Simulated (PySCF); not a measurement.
Gas-phase reaction: TiCl3NH2 + Cl → TiCl4 + N + 2 H

Energies from PySCF, thermal terms from the rigid-rotor harmonic-oscillator model, ideal gas at 1 bar. † marks an energy on the PBE0/def2-TZVP geometry and frequencies. CCSD(T) freezes the core. Open shells (unrestricted): Cl (multiplicity 2, electronic degeneracy 6), N (multiplicity 4), H (multiplicity 2); the rest are closed-shell singlets. Spin-orbit splitting is ignored; it lowers the true energy and changes the entropy of Cl. B3LYP is the form with VWN-RPA correlation. TiCl3NH2: computed as isolated molecules; such fragments, hydroxides, amides, oligomers or adducts are transient or little studied in the gas. CCSD(T) isn't extrapolated to the basis-set limit. The harmonic model lacks anharmonicity and excited electronic states, which grow with temperature; levels with a mode under 35 cm⁻¹ are left out. Soft modes under 120 cm⁻¹ make the harmonic entropy rough for TiCl3NH2, TiCl4. Warning, large T1 diagnostic: TiCl4, TiCl3NH2 (CCSD(T)/def2-SVP†).

ΔH° and ΔS° at 298 K: B3LYP/def2-TZVP† 691 kJ, 177 J/K; BLYP/def2-TZVP† 693 kJ, 177 J/K; CCSD(T)/def2-SVP† 620 kJ, 177 J/K; M06-2X/def2-TZVP† 677 kJ, 177 J/K.

Problem. With the heat capacities included, give log10 K (1 bar) at 600, 800, 1400, 1800, 2000 K from B3LYP/def2-TZVP†, BLYP/def2-TZVP†, CCSD(T)/def2-SVP†, M06-2X/def2-TZVP†.

Solution. 
```
T (K)  B3LYP/def2-TZVP†  BLYP/def2-TZVP†  CCSD(T)/def2-SVP†  M06-2X/def2-TZVP†
-----  ----------------  ---------------  -----------------  -----------------
600               -50.7            -50.9              -44.5              -49.5
800               -35.5            -35.7              -30.9              -34.6
1400              -15.9            -15.9              -13.2              -15.3
1800              -10.0            -10.1               -7.9               -9.6
2000               -8.0             -8.0               -6.1               -7.6
```
